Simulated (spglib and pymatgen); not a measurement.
This cell was written in a non-standard basis with a shifted origin.

```
CELL_PARAMETERS angstrom
     -3.41116   -12.00273    -6.33797
      0.65713    13.90079     1.48574
      3.47384    12.77041     3.02378
ATOMIC_POSITIONS crystal
  Se 0.57945 0.92900 0.76751
  Se 0.24612 0.59567 0.51535
  Se 0.24612 0.59567 0.26343
  Se 0.57945 0.92900 0.01127
  Ta 0.91279 0.26234 0.38939
  W  0.91279 0.26234 0.88939
```

Find the space group, the conventional cell and the occupied Wyckoff positions.

Hexagonal, point group -6m2, Pearson symbol hP6; the primitive cell holds 6 atoms. Sites, in one of the equivalent choices of origin:

Space group P-6m2 (No. 187); a = 3.403 Å, b = 3.403 Å, c = 13.575 Å, α = 90.00°, β = 90.00°, γ = 120.00°

```
atom  site  symmetry       x       y       z
----  ----  --------  ------  ------  ------
Ta      1f      -6m2  0.6667  0.3333  0.5000
W       1e      -6m2  0.6667  0.3333  0.0000
Se      2h       3m.  0.3333  0.6667  0.3740
Se      2g       3m.  0.0000  0.0000  0.1219
```

Structure: Materials Project mp-1217821, relaxed with DFT. (spglib and pymatgen; tolerance 0.01 Å.)
